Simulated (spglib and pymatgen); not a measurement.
**La(CuSn)₂: one structure**

```
La(CuSn)2
1.0
    4.48995     0.00000     0.00000
    0.00000     4.48995     0.00000
    0.00000     0.00000    10.64532
La Cu Sn
2 4 4
Direct
  0.50000   0.00000   0.76069
  0.00000   0.50000   0.23931
  0.00000   0.50000   0.63457
  0.50000   0.00000   0.36543
  0.00000   0.00000   0.00000
  0.50000   0.50000   0.00000
  0.50000   0.50000   0.50000
  0.00000   0.00000   0.50000
  0.00000   0.50000   0.87462
  0.50000   0.00000   0.12538
```

Task: Give the reciprocal lattice vectors (with 2π) and the volume of the Brillouin zone.

Result: rows in 1/Å:
```
1.3994  0.0000  0.0000
0.0000  1.3994  0.0000
0.0000  0.0000  0.5902
```

Zone volume 1.156 Å⁻³.

Task: Reduce the Γ-centred 10×10×4 Monkhorst–Pack mesh by symmetry and time reversal: how many points are left?

Result: 63 of 400.

The structure is the DFT-relaxed one (GGA, GGA+U or r2SCAN) of Materials Project entry mp-636264. Analysis: spglib and pymatgen, 0.01 Å.
